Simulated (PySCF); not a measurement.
Gas-phase reaction: 2 TiCl4 + 4 HCl + O2 = 2 TiCl4.H2O + 2 Cl2

Energies from PySCF, thermal terms from the rigid-rotor harmonic-oscillator model, ideal gas at 1 bar. † marks an energy on the PBE0/def2-TZVP geometry and frequencies; other levels use their own. 6-31G* has spherical d functions here. Open shells (unrestricted): O2 (multiplicity 3); the rest are closed-shell singlets. B3LYP is the form with VWN-RPA correlation. Adducts (TiCl4.H2O) have no counterpoise correction, and HF, PBE, BLYP, B3LYP and PBE0 lack dispersion. TiCl4.H2O: computed as isolated molecules; such fragments, hydroxides, amides, oligomers or adducts are transient or little studied in the gas. The harmonic model lacks anharmonicity and excited electronic states, which grow with temperature; levels with a mode under 35 cm⁻¹ are left out. Soft modes under 120 cm⁻¹ make the harmonic entropy rough for TiCl4, TiCl4.H2O.

ΔH° and ΔS° at 298 K: B3LYP/def2-TZVP† -105 kJ, -360 J/K; HF/6-31G* -28 kJ, -354 J/K; HF/def2-TZVP† -12 kJ, -360 J/K; M06-2X/def2-TZVP† -195 kJ, -360 J/K; PBE/def2-SVP -120 kJ, -365 J/K.

With the heat capacities included, give log10 K (1 bar) at 500, 1000, 1200, 1800, 2500 K from B3LYP/def2-TZVP†, HF/6-31G*, HF/def2-TZVP†, M06-2X/def2-TZVP†, PBE/def2-SVP.


| T (K) | B3LYP/def2-TZVP† | HF/6-31G* | HF/def2-TZVP† | M06-2X/def2-TZVP† | PBE/def2-SVP |
|---|---|---|---|---|---|
| 500 | -7.8 | -15.5 | -17.4 | 1.6 | -6.4 |
| 1000 | -12.8 | -16.6 | -17.7 | -8.2 | -12.3 |
| 1200 | -13.6 | -16.6 | -17.6 | -9.7 | -13.2 |
| 1800 | -14.7 | -16.6 | -17.4 | -12.1 | -14.5 |
| 2500 | -15.1 | -16.5 | -17.1 | -13.3 | -15.0 |
